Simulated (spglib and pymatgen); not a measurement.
Ho5(SiB4)2 in P4/mbm

```cif
data_B16Ho10Si4
_chemical_formula_sum 'Ho10 Si4 B16'
_space_group_name_H-M_alt 'P4/mbm'
_space_group_IT_number 127
_space_group_name_Hall '-P 4 2ab'
_cell_length_a 7.19513
_cell_length_b 7.19513
_cell_length_c 8.03871
_cell_angle_alpha 90.000
_cell_angle_beta 90.000
_cell_angle_gamma 90.000
loop_
_atom_site_label
_atom_site_type_symbol
_atom_site_symmetry_multiplicity
_atom_site_Wyckoff_symbol
_atom_site_fract_x
_atom_site_fract_y
_atom_site_fract_z
_atom_site_occupancy
Ho1 Ho 8 k 0.18078 0.31922 0.22362 1
Ho2 Ho 2 b 0.50000 0.50000 0.50000 1
Si1 Si 4 h 0.38469 0.11531 0.50000 1
B1 B 8 i 0.17224 0.03923 0.00000 1
B2 B 4 g 0.40948 0.09052 0.00000 1
B3 B 4 e 0.00000 0.00000 0.16293 1
```

Question: How many optical modes are there at Γ, of which symmetry, and which show in IR and Raman spectra?

Answer: Point group 4/mmm, 30 atoms in the primitive cell, 90 modes. Γ = 7A1g + 6A2g + 5B1g + 6B2g + 9Eg + 4A1u + 7A2u + 5B1u + 2B2u + 15Eu. Acoustic: A2u + Eu. IR active: 6A2u + 14Eu. Raman active: 7A1g + 5B1g + 6B2g + 9Eg. Silent: 6A2g + 4A1u + 5B1u + 2B2u. (Labels as in phonopy's character tables, standard setting.)

Coordinates from mp-1212227 of the Materials Project (computed, not measured). By spglib and pymatgen, symprec 0.01 Å.
